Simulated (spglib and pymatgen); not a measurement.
Simulated powder pattern, Fe Kα, λ = 1.93735 Å (kinematic, ideal powder, no thermal factors, no anomalous dispersion; the 14 strongest lines at most, above 1 %, up to 2θ = 90°):

| 2θ (°) | I/Imax (%) |
|---|---|
| 20.71 | 34 |
| 21.22 | 24 |
| 23.65 | 48 |
| 37.20 | 100 |
| 38.12 | 97 |
| 42.96 | 32 |
| 44.56 | 9.9 |
| 54.32 | 34 |
| 57.45 | 15 |
| 59.40 | 9.1 |
| 67.08 | 17 |
| 67.68 | 35 |
| 77.59 | 23 |
| 79.28 | 11 |

**Question.** Which structure gives this pattern?
A. BiSb, R3m, hexagonal axes (No. 160), a = b = 4.4526 Å, c = 11.9255 Å, α = β = 90.00°, γ = 120.00°
B. K3Sb, P6₃/mmc (No. 194), a = b = 6.0735 Å, c = 10.7776 Å, α = β = 90.00°, γ = 120.00°
C. Sb2Os, Pnnm (No. 58), a = 5.9654 Å, b = 6.7235 Å, c = 3.2431 Å, α = β = γ = 90.00°
D. KCl, Fm-3m (No. 225), a = b = c = 6.2837 Å, α = β = γ = 90.00°

**Answer.** B, K3Sb, P6₃/mmc (No. 194), a = b = 6.0735 Å, c = 10.7776 Å, α = β = 90.00°, γ = 120.00°

Other candidates: KCl, DFT-relaxed, Materials Project mp-23193; Sb2Os, DFT-relaxed, Materials Project mp-2695; BiSb, DFT-relaxed, Materials Project mp-1227290.

The structure is the DFT-relaxed one (GGA, GGA+U or r2SCAN) of Materials Project entry mp-14017. (spglib and pymatgen; tolerance 0.01 Å.)
